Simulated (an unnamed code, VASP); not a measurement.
# Cross-check of InPCl2 (honeycomb InP sheet capped with Cl on both sides) between VASP and the unnamed code, part 2 of 2

One calculation is typed for both programs; each brings its own data sets. How far apart do they land? Of the first pair: The structure shown is the start of the unnamed-code relaxation below; VASP solves that cell, so the two are compared at the walk's first step.

VASP 6.6.1 and the unnamed code.

So far. Step 5 (unnamed code: relaxation, PBE): This is the run of step 2 again, met here at its other cell.

### 7. Differences

What differs besides the data sets and the points named for the pairs above, as far as they apply: the cutoff is 420 eV in the unnamed code and 500 eV in VASP; the unnamed code's pressure holds a Pulay correction, VASP's none. Total energies have different zeros and are not compared.

Compared:

```tsv
quantity	unnamed code	VASP	difference
pressure (GPa)	0.00	-0.06	+0.07
gap on the k mesh (eV)	1.067	1.058	+0.008
```

Forces (eV/Å; atoms numbered as in POSCAR):

```tsv
atom	unnamed code x, y, z	VASP x, y, z
In1	0.000, 0.000, 0.005	0.000, 0.000, 0.026
P2	0.000, 0.000, -0.005	0.000, 0.000, -0.103
Cl3	0.000, 0.000, 0.004	0.000, 0.000, -0.012
Cl4	0.000, 0.000, -0.005	0.000, 0.000, 0.089
```

The forces differ by 40 meV/Å r.m.s., where the r.m.s. force is 0.003 eV/Å in the unnamed code and 0.040 eV/Å in VASP: the atoms lie near their places of rest in the unnamed code, so a percentage would say little (all taken over all components). A gap on the mesh is an upper bound, since the band edges may lie between its points. Where the cell holds vacuum, a pressure given here is an average over it and none of the material.

### 8. The unnamed code: relaxation, PBE

The two programs are compared at the cell with which this relaxation starts, whose forces are those of its first step.

The structure compared here is the start of the unnamed-code relaxation; VASP solves that cell, so the two are compared at the walk's first step.

Input file input.yaml:

```yaml
crystal:
  lattice:
    - [4.395012, 0.0, 0.0]
    - [-2.197506, 3.806192, 0.0]
    - [0.0, 0.0, 18.13]
  atoms:
    - { symbol: In, position: [0.33333333, 0.66666667, 0.5117209] }
    - { symbol: P, position: [0.66666667, 0.33333333, 0.47862659] }
    - { symbol: Cl, position: [0.33333333, 0.66666667, 0.64630447] }
    - { symbol: Cl, position: [0.66666667, 0.33333333, 0.36334804] }
kpoints:
  mp_grid: { grid: [5, 5, 1] }
scf:
  occupations: { method: fermi_dirac, width: 0.05 }
  max_iter: 100
hamiltonian:
  xc: pbe
relax:
  adjacent_minimum: "off"
  f_tol: 0.05
  max_steps: 40
  cell: { fix: [c, alpha, beta] }
```

Started as:

```console
$ dft run input.yaml --threads 4 --pin off --max-ram 10240MiB --backend cpu --events-out ev --progress --plain --runs-dir out
```

Numbers of over 12 decimals in the logs are rounded to 6 here.

What it wrote:

```text
[...]
Crystal: 4 atoms, lattice volume = 303.283 Å³
Basis set: ecut = 420 eV, 5959 PW (Γ), exchange–correlation on 60×60×250 points (8 copies of the dense FFT grid, shifted against one another)
Bands: 20, of which v1, the nominal top of the filled ones, is band 16 counted from 1 (15 counted from 0)
Symmetry: 6 space group operations
[...]
k-points: 5 of 25 (time reversal used)
[...]
--- Relaxed structure (5 steps of the walk, 5 accepted, 1 SCFs on fresh bases) ---
[...]
cell:  # Å, volume = 293.3276 Å³
    - [4.322273, 0, 0]
    - [-2.161137, 3.743199, 0]
    - [0, 0, 18.13]
  atoms:
    - { symbol: In, position: [0.333333, 0.666667, 0.518295] }
    - { symbol: P, position: [0.666667, 0.333333, 0.474247] }
    - { symbol: Cl, position: [0.333333, 0.666667, 0.647655] }
    - { symbol: Cl, position: [0.666667, 0.333333, 0.359803] }
[key lines of the parts left out:]
SCF converged after 7 iterations
Free energy (F): -8514.698481 eV
Fermi energy:    -2.298459 eV
P = ⅓ Tr σ = -0.0091 GPa (-0.091 kbar)
```

Run time: 4.7 s. Hardware: 4 threads of Arm Neoverse V2, shared host; peak memory 0.51 GiB.

### 9. VASP: single point, PBE, start cell, pair 3

The same cell, functional, mesh and smearing now go to VASP, with its own data sets.

Input file INCAR:

```
SYSTEM = InPCl2
PREC = Accurate
ENCUT = 400
EDIFF = 1E-06
NELM = 120
ISMEAR = -1
SIGMA = 0.05
LREAL = .FALSE.
ALGO = Normal
GGA = PE
NBANDS = 22
LORBIT = 11
LWAVE = .FALSE.
LCHARG = .FALSE.
ISIF = 2
LASPH = .TRUE.
GGA_COMPAT = .FALSE.
EFERMI = MIDGAP
```

Input file POSCAR:

```
InPCl2
1.0
    4.3950120000      0.0000000000      0.0000000000
   -2.1975060000      3.8061920000      0.0000000000
    0.0000000000      0.0000000000     18.1300000000
In P Cl
1 1 2
Direct
    0.3333332895      0.6666665791      0.5117209046
    0.6666667105      0.3333334209      0.4786265858
    0.3333332895      0.6666665791      0.6463044677
    0.6666667105      0.3333334209      0.3633480419
```

Input file KPOINTS:

```
Automatic mesh
0
Gamma
5 5 1
0 0 0
```

Potentials, in the order of the species: In_d, P and Cl (PBE family, release 64).

Started as:

```console
$ mpirun -np 1 vasp_std
```

What it wrote:

```text
[... set-up lines as in an earlier step ...]
 entering main loop
       N       E                     dE             d eps       ncg     rms          rms(c)
DAV:   1     0.235122067088E+03    0.23512E+03   -0.10848E+04   236   0.938E+02
DAV:   2     0.176581637705E+02   -0.21746E+03   -0.21064E+03   276   0.240E+02
DAV:   3    -0.131044131947E+02   -0.30763E+02   -0.30302E+02   264   0.100E+02
DAV:   4    -0.144625530685E+02   -0.13581E+01   -0.13486E+01   290   0.295E+01
[...]
DAV:  21    -0.136752458916E+02   -0.60331E-05   -0.30051E-07   170   0.232E-03    0.610E-04
DAV:  22    -0.136752473492E+02   -0.14576E-05   -0.83013E-08   194   0.175E-03    0.297E-04
DAV:  23    -0.136752481844E+02   -0.83525E-06   -0.89381E-08   170   0.131E-03
   1 F= -.13675248E+02 E0= -.13675022E+02  d E =-.451909E-03
```

OUTCAR, selected parts (step 9):

```text
  Total       -0.0883477     -0.0883477     -1.7453765     -0.0000000      0.0000000      0.0000000
  in kB       -0.4667210     -0.4667209     -9.2204294     -0.0000000      0.0000000      0.0000000
  external PRESSURE =      -3.3846238 kB  Pullay stress =       0.0000000 kB

 POSITION                                       TOTAL-FORCE (eV/Angst)
 -----------------------------------------------------------------------------------
     -0.00000      2.53746      9.27750        -0.000000      0.000000      1.527103
      2.19751      1.26873      8.67750        -0.000000      0.000000     -0.569958
     -0.00000      2.53746     11.71750         0.000000      0.000000     -0.892139
      2.19751      1.26873      6.58750         0.000000     -0.000000     -0.065006
 -----------------------------------------------------------------------------------
    total drift:                                0.000000      0.000082      0.003337

  FREE ENERGIE OF THE ION-ELECTRON SYSTEM (eV)
  ---------------------------------------------------
  free  energy   TOTEN  =       -13.6752481844 eV

  energy  without entropy=      -13.6747962757  energy(sigma->0) =      -13.67502223

[... 3 further parts left out ...]
[key lines of the parts left out:]
E-fermi :  -3.3918
```

### 10. Side by side

Forces (eV/Å; atoms numbered as in POSCAR):

```tsv
atom	unnamed code x, y, z	VASP x, y, z
In1	0.000, 0.000, 1.512	0.000, 0.000, 1.527
P2	0.000, 0.000, -0.476	0.000, 0.000, -0.570
Cl3	0.000, 0.000, -0.887	0.000, 0.000, -0.892
Cl4	0.000, 0.000, -0.149	0.000, 0.000, -0.065
```

The forces differ by 37 meV/Å r.m.s., which is 6.9 % of the r.m.s. force of 0.537 eV/Å (both taken over all components). Where the cell holds vacuum, a pressure given here is an average over it and none of the material.

### 11. What came out

| Quantity | Value |
| --- | --- |
| r.m.s. force difference (single point, PBE, start cell, pair 1) | 39 meV/Å |
| r.m.s. force difference (single point, PBE, cell relaxed in part, pair 2) | 40 meV/Å |
| r.m.s. force difference (single point, PBE, start cell, pair 3) | 6.9 % of the r.m.s. force |

**Reading.** The r.m.s. force difference is 40 meV/Å (single point, PBE, cell relaxed in part, pair 2), beyond the 12 meV/Å picked in this series as the mark of a large difference. What causes the difference of the single point, PBE, start cell, pair 1 pair stays open here. What causes the difference of the single point, PBE, cell relaxed in part, pair 2 pair stays open here. What causes the difference of the single point, PBE, start cell, pair 3 pair stays open here. How closely two codes agree says nothing of how well the functional describes the real material.

[Lines on the potential files, build, host, timing and source positions are cut from VASP's logs without a mark.]

[Logs are printed without paths, hosts, clocks, repeated set-up lines and the standing remarks that a program may print on its own settings, such as how far it seeks lower states.]

[Hosts, paths, dates, database ids (printed as entryN), source tags and the programs' standing remarks are cut or masked in the printed files.]

[VASP runs that did not converge can be left out without a line of their own.]
